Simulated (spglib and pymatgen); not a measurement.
# NbHg3F6: one structure

NbHg$_{3}$F$_{6}$: trigonal, a = 5.1266 Å, b = 5.1266 Å, c = 7.5163 Å, α = 90.00°, β = 90.00°, γ = 120.00°.

### Question
Compute d for (-1 1 3) and (312) and their interplanar angle.

### Answer
d(-1 1 3) = 2.182 Å, d(312) = 1.170 Å, angle between normals 81.9°; both lie in the zone [-1 11 -4].

### Question
Give the spacings of the planes (210) and (2 -1 2) and the angle between them.

### Answer
d(210) = 1.678 Å, d(2 -1 2) = 2.118 Å, angle between normals 57.3°; both lie in the zone [1 -2 -2].

### Question
Compute d for (-2 3 0) and (-1 1 0) and their interplanar angle.

### Answer
d(-2 3 0) = 1.678 Å, d(-1 1 0) = 4.440 Å, angle between normals 19.1°; both lie in the zone [001].

Coordinates from mp-28357 of the Materials Project (computed, not measured). Analysis: spglib and pymatgen, 0.01 Å.
